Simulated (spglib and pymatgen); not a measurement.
## Nd₃Ni₂Sn₇ in Cmmm

```cif
data_Nd6Ni4Sn14
_chemical_formula_sum 'Nd6 Ni4 Sn14'
_space_group_name_H-M_alt 'Cmmm'
_space_group_IT_number 65
_space_group_name_Hall '-C 2 2'
_cell_length_a 4.68728
_cell_length_b 27.47867
_cell_length_c 4.61736
_cell_angle_alpha 90.000
_cell_angle_beta 90.000
_cell_angle_gamma 90.000
loop_
_atom_site_label
_atom_site_type_symbol
_atom_site_symmetry_multiplicity
_atom_site_Wyckoff_symbol
_atom_site_fract_x
_atom_site_fract_y
_atom_site_fract_z
_atom_site_occupancy
Nd1 Nd 2 c 0.00000 0.50000 0.50000 1
Nd2 Nd 4 i 0.00000 0.18505 0.00000 1
Ni1 Ni 4 j 0.50000 0.12850 0.50000 1
Sn1 Sn 2 a 0.00000 0.00000 0.00000 1
Sn2 Sn 4 i 0.00000 0.41059 0.00000 1
Sn3 Sn 4 j 0.50000 0.41033 0.50000 1
Sn4 Sn 4 j 0.50000 0.21929 0.50000 1
```

Question: Decompose the zone-centre vibrations into irreducible representations and say which are IR or Raman active.

Answer: Point group mmm, 12 atoms in the primitive cell, 36 modes. Γ = 5Ag + 5B1g + 5B3g + 7B1u + 7B2u + 7B3u. Acoustic: B1u + B2u + B3u. IR active: 6B1u + 6B2u + 6B3u. Raman active: 5Ag + 5B1g + 5B3g. Silent: none. (Labels as in phonopy's character tables, standard setting.)

The structure is the DFT-relaxed one (GGA, GGA+U or r2SCAN) of Materials Project entry mp-1101908. Worked out with spglib and pymatgen to 0.01 Å.
